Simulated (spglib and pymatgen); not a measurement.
Given:

```xyz
10
Lattice="-3.3304 4.7119 3.3454 3.3304 -4.7119 3.3454 3.3304 4.7119 -3.3454" Properties=species:S:1:pos:R:3 pbc="T T T"
Ca    -1.6652     4.9197     1.6727
Ca     1.6652     4.5041    -1.6727
Ca     1.6652    -0.2078     1.6727
Ca     1.6652     4.9197     1.6727
Ca     0.0000     2.3560     3.0572
Ca     3.3304     2.3560     0.2882
Ge     3.3304    -2.3560     3.3352
Ge     0.0000     7.0679     0.0102
O      3.3304     0.0000     0.0000
O      0.0000     0.0000     3.3454
```

Question: Find the space group, the conventional cell and the occupied Wyckoff positions.

Answer: Orthorhombic, point group mmm, Pearson symbol oI20; the primitive cell holds 10 atoms. Sites, in one of the equivalent choices of origin:

Space group Imma (No. 74); a = 6.661 Å, b = 9.424 Å, c = 6.691 Å, α = β = γ = 90.00°

```
atom  site  symmetry       x       y       z
----  ----  --------  ------  ------  ------
Ca      8g       .2.  0.2500  0.5221  0.2500
Ca      4e       mm2  0.0000  0.2500  0.4569
Ge      4e       mm2  0.0000  0.7500  0.0015
O       4b     2/m..  0.0000  0.0000  0.5000
```

The structure is the DFT-relaxed one (GGA, GGA+U or r2SCAN) of Materials Project entry mp-17193. By spglib and pymatgen, symprec 0.01 Å.
